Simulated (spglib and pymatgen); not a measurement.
# CoCu2SiS4: a form to analyse

```yaml
crystal:
  lattice:
    - [-2.60082, 2.60082, 5.23693]
    - [2.60082, -2.60082, 5.23693]
    - [2.60082, 2.60082, -5.23693]
  atoms:
    - { symbol: Co, position: [0.00000, 0.00000, 0.00000] }
    - { symbol: Si, position: [0.50000, 0.50000, 0.00000] }
    - { symbol: Cu, position: [0.25000, 0.75000, 0.50000] }
    - { symbol: Cu, position: [0.75000, 0.25000, 0.50000] }
    - { symbol: S, position: [0.62073, 0.13881, 0.00000] }
    - { symbol: S, position: [0.86119, 0.86119, 0.48192] }
    - { symbol: S, position: [0.13881, 0.62073, 0.00000] }
    - { symbol: S, position: [0.37927, 0.37927, 0.51808] }
```

**Question.** Compute the reciprocal basis b1, b2, b3 (a_i·b_j = 2π δ_ij).

**Answer.** rows in 1/Å:
```
0.0000  1.2079  0.5999
1.2079  0.0000  0.5999
1.2079  1.2079  0.0000
```

Zone volume 1.751 Å⁻³.

**Question.** Reduce the Γ-centred 12×12×12 Monkhorst–Pack mesh by symmetry and time reversal: how many points are left?

**Answer.** 163 of 1728.

Coordinates from mp-11769 of the Materials Project (computed, not measured). Worked out with spglib and pymatgen to 0.01 Å.
